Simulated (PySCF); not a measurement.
Gas-phase reaction: 2 Ga₂O + 4 H₂ → Ga₂H₆ + 2 GaOH

Method: PySCF energies plus ideal-gas RRHO corrections (1 bar). † marks an energy on the PBE0/def2-TZVP geometry and frequencies; other levels use their own. 6-31G* has spherical d functions here. All species are closed-shell singlets. Ga: all electrons, no relativistic terms. Ga₂H₆, GaOH: computed as isolated molecules; such fragments, hydroxides, amides, oligomers or adducts are transient or little studied in the gas.

LDA/def2-TZVP† gives ΔH°(298 K) = -50 kJ.

Question: What do ωB97M-V/def2-TZVP†, PBE0/def2-TZVP, HF/6-31G* give?

Answer: ωB97M-V/def2-TZVP†: 51 kJ; PBE0/def2-TZVP: 19 kJ; HF/6-31G*: 61 kJ. For scale, ΔH°(298 K) is -50 kJ at this level, 51 kJ at ωB97M-V/def2-TZVP†, and runs from -50 to 148 kJ over the 17 levels computed.
